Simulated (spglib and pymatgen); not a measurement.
A powder of La2Zn17 is trigonal.

Simulated powder pattern, Ag Kα, λ = 0.560885 Å (kinematic, ideal powder, no thermal factors, no anomalous dispersion; the 18 strongest lines at most, above 1 %, up to 2θ = 30°):

```tsv
2θ (°)	I/Imax (%)
10.23	23
12.35	35
12.79	26
14.27	66
14.38	100
14.66	15
14.69	36
14.76	20
16.06	41
20.31	15
20.51	8.7
20.54	20
22.72	17
24.85	22
25.41	24
28.77	13
28.99	14
29.26	8.3
```

Q: Assign Miller indices and find the cell.

A: Centring R, a = 9.0296 Å, b = 9.0296 Å, c = 13.1611 Å, α = 90.00°, β = 90.00°, γ = 120.00°. Lines: 10.23° (1 1 -2 3), 12.35° (3 0 -3 0), 12.79° (0 2 -2 4), 14.27° (2 2 -4 0), 14.38° (0 3 -3 3)+(3 0 -3 3), 14.66° (2 1 -3 4), 14.69° (0006), 14.76° (2 0 -2 5), 16.06° (2 2 -4 3), 20.31° (4 1 -5 3)+(1 4 -5 3), 20.51° (3 2 -5 4), 20.54° (2 2 -4 6), 22.72° (3 3 -6 3), 24.85° (6 0 -6 0), 25.41° (0 3 -3 9)+(3 0 -3 9), 28.77° (4 4 -8 0), 28.99° (0 6 -6 6)+(6 0 -6 6), 29.26° (4 1 -5 9)+(1 4 -5 9). The structure behind the pattern has space group R-3m, hexagonal axes (No. 166); the lines alone need not fix it.

Coordinates from mp-30709 of the Materials Project (computed, not measured). By spglib and pymatgen, symprec 0.01 Å.
